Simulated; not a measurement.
Input file for the program: R-wB97X-V/def2-TZVPP on C5H8 (SMILES C=CCC=C).

Input for the program:
```yaml
crystal:
  periodic: [false, false, false]
  atoms:
    - {symbol: C, position_ang: [2.03259678, -0.92289981, 0.36467089]}
    - {symbol: C, position_ang: [1.27761017, -0.11656742, -0.36840669]}
    - {symbol: C, position_ang: [-0.18491086, -0.32392319, -0.64546554]}
    - {symbol: C, position_ang: [-1.02461259, 0.83499093, -0.18661766]}
    - {symbol: C, position_ang: [-2.02029512, 0.75229939, 0.68479352]}
    - {symbol: H, position_ang: [3.08304964, -0.72159013, 0.53089718]}
    - {symbol: H, position_ang: [1.62601017, -1.81606632, 0.82572769]}
    - {symbol: H, position_ang: [1.72187455, 0.77268473, -0.80864623]}
    - {symbol: H, position_ang: [-0.32097994, -0.44628521, -1.72820736]}
    - {symbol: H, position_ang: [-0.52882313, -1.24632275, -0.17265277]}
    - {symbol: H, position_ang: [-0.76969568, 1.80255249, -0.61181554]}
    - {symbol: H, position_ang: [-2.30100866, -0.19260365, 1.13644614]}
    - {symbol: H, position_ang: [-2.59081531, 1.62373096, 0.97927638]}
basis:
  gaussian:
    orbitals: def2-TZVPP
hamiltonian:
  xc: {name: wB97X-V}
scf: {lower_state_search: off}
```

The head of its log:

```
WARN dft: RAYON_NUM_THREADS=1 ignored (pool sized by the plan → 1); use --threads N
Functional definition: wB97X-V
these checks for a lower state are left out or cut short: stability, starts, cluster_reference, orbital_swaps, neighbouring_geometries, increment
integrals: 0.23 GiB planned
1372 factors; their error is unknown
integrals: 0.27 GiB planned
363 factors; integrals over basis functions are off by at most 9.3e-6 eV
mean field: 2.00 GiB planned
mean field evaluation 1: about -5309.9813 eV, gradient 4.4e1 eV
mean field evaluation 2: about -5312.8918 eV, gradient 2.8e1 eV
```

Problem. Predict the final total energy.

Solution. -195.3093 hartree.
